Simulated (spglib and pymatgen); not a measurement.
Ta$_{2}$Pb$_{2}$O$_{7}$ in Cmc2₁

Space group Cmc2₁ (No. 36); a = 3.9760 Å, b = 26.9776 Å, c = 5.8182 Å, α = 90.00°, β = 90.00°, γ = 90.00°

```tsv
atom	site	symmetry	x	y	z
Ta	4a	m..	0.0000	0.1611	0.7487
Ta	4a	m..	0.0000	0.0565	0.2511
Pb	4a	m..	0.0000	0.7120	0.2560
Pb	4a	m..	0.0000	0.4440	0.2734
O	4a	m..	0.0000	0.0985	0.9632
O	4a	m..	0.0000	0.0015	0.4674
O	4a	m..	0.0000	0.2076	0.9856
O	4a	m..	0.0000	0.1056	0.4741
O	4a	m..	0.0000	0.2121	0.5243
O	4a	m..	0.0000	0.3491	0.2415
O	4a	m..	0.0000	0.5514	0.2109
```

Question: Expand the sites to the full conventional cell.

Answer: 44 atoms, in fractional coordinates:

| atom | x | y | z |
|---|---|---|---|
| Ta | 0.0000 | 0.1611 | 0.7487 |
| Ta | 0.0000 | 0.8389 | 0.2487 |
| Ta | 0.5000 | 0.3389 | 0.2487 |
| Ta | 0.5000 | 0.6611 | 0.7487 |
| Ta | 0.0000 | 0.0565 | 0.2511 |
| Ta | 0.0000 | 0.9435 | 0.7511 |
| Ta | 0.5000 | 0.4435 | 0.7511 |
| Ta | 0.5000 | 0.5565 | 0.2511 |
| Pb | 0.0000 | 0.2880 | 0.7560 |
| Pb | 0.0000 | 0.7120 | 0.2560 |
| Pb | 0.5000 | 0.2120 | 0.2560 |
| Pb | 0.5000 | 0.7880 | 0.7560 |
| Pb | 0.0000 | 0.4440 | 0.2734 |
| Pb | 0.0000 | 0.5560 | 0.7734 |
| Pb | 0.5000 | 0.0560 | 0.7734 |
| Pb | 0.5000 | 0.9440 | 0.2734 |
| O | 0.0000 | 0.0985 | 0.9632 |
| O | 0.0000 | 0.9015 | 0.4632 |
| O | 0.5000 | 0.4015 | 0.4632 |
| O | 0.5000 | 0.5985 | 0.9632 |
| O | 0.0000 | 0.0015 | 0.4674 |
| O | 0.0000 | 0.9985 | 0.9674 |
| O | 0.5000 | 0.4985 | 0.9674 |
| O | 0.5000 | 0.5015 | 0.4674 |
| O | 0.0000 | 0.2076 | 0.9856 |
| O | 0.0000 | 0.7924 | 0.4856 |
| O | 0.5000 | 0.2924 | 0.4856 |
| O | 0.5000 | 0.7076 | 0.9856 |
| O | 0.0000 | 0.1056 | 0.4741 |
| O | 0.0000 | 0.8944 | 0.9741 |
| O | 0.5000 | 0.3944 | 0.9741 |
| O | 0.5000 | 0.6056 | 0.4741 |
| O | 0.0000 | 0.2121 | 0.5243 |
| O | 0.0000 | 0.7879 | 0.0243 |
| O | 0.5000 | 0.2879 | 0.0243 |
| O | 0.5000 | 0.7121 | 0.5243 |
| O | 0.0000 | 0.3491 | 0.2415 |
| O | 0.0000 | 0.6509 | 0.7415 |
| O | 0.5000 | 0.1509 | 0.7415 |
| O | 0.5000 | 0.8491 | 0.2415 |
| O | 0.0000 | 0.4486 | 0.7109 |
| O | 0.0000 | 0.5514 | 0.2109 |
| O | 0.5000 | 0.0514 | 0.2109 |
| O | 0.5000 | 0.9486 | 0.7109 |

Coordinates from mp-755663 of the Materials Project (computed, not measured). By spglib and pymatgen, symprec 0.01 Å.
